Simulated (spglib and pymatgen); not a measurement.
**Li₂CrCl₄: a form to analyse**

```
CELL_PARAMETERS angstrom
      3.74356    -5.07721     0.00000
      3.74356     5.07721     0.00000
     -0.36234     0.00000     3.78045
ATOMIC_POSITIONS crystal
  Li 0.00000 0.50000 0.50000
  Li 0.50000 0.00000 0.50000
  Cr 0.00000 0.00000 0.00000
  Cl 0.24177 0.24177 0.46426
  Cl 0.75823 0.75823 0.53574
  Cl 0.23677 0.76323 0.00000
  Cl 0.76323 0.23677 0.00000
```

Question: Compute the reciprocal basis b1, b2, b3 (a_i·b_j = 2π δ_ij).

Answer: rows in 1/Å:
```
 0.8392  -0.6188   0.0804
 0.8392   0.6188   0.0804
 0.0000   0.0000   1.6620
```

Zone volume 1.726 Å⁻³.

Question: Reduce the Γ-centred 4×4×6 Monkhorst–Pack mesh by symmetry and time reversal: how many points are left?

Answer: 34 of 96.

Structure: Materials Project mp-567474, relaxed with DFT. Analysis: spglib and pymatgen, 0.01 Å.
